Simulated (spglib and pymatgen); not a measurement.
Space group P2₁/c (No. 14); a = b = 7.709 Å, c = 10.792 Å, α = γ = 90.00°, β = 134.23°

```csv
atom,site,symmetry,x,y,z
In,4e,1,0.5496,0.2552,0.2693
In,4e,1,0.0465,0.2342,0.2760
Rh,2a,-1,0.0000,0.0000,0.0000
Rh,2d,-1,0.5000,0.0000,0.5000
Rh,2c,-1,0.0000,0.0000,0.5000
Rh,2b,-1,0.5000,0.5000,0.5000
O,4e,1,0.3460,0.0268,0.1024
O,4e,1,0.1463,0.9604,0.2487
O,4e,1,0.9278,0.2525,0.0274
O,4e,1,0.2227,0.5961,0.2517
O,4e,1,0.4252,0.2507,0.3983
O,4e,1,0.2819,0.4023,0.0343
```

**Question.** With the formal charges In +3, Rh +3, O -2, give the electrostatic site potentials and the Ewald energy per formula unit.

**Answer.** Ewald energy -167.57 eV per InRhO3 (-16168 kJ/mol). Potentials: In (4e at 0.550, 0.255, 0.269) -31.73 V, In (4e at 0.046, 0.234, 0.276) -31.60 V, Rh (2a) -34.22 V, Rh (2d) -33.34 V, Rh (2c) -34.60 V, Rh (2b) -34.13 V, O (4e at 0.346, 0.027, 0.102) 22.41 V, O (4e at 0.146, 0.960, 0.249) 22.90 V, O (4e at 0.928, 0.252, 0.027) 23.18 V, O (4e at 0.223, 0.596, 0.252) 22.88 V, O (4e at 0.425, 0.251, 0.398) 23.33 V, O (4e at 0.282, 0.402, 0.034) 23.23 V (zero of potential: the cell average). This is the point-charge term alone, without repulsion, polarisation or covalency.

Structure: Materials Project mp-1203220, relaxed with DFT. Analysis: spglib and pymatgen, 0.01 Å.
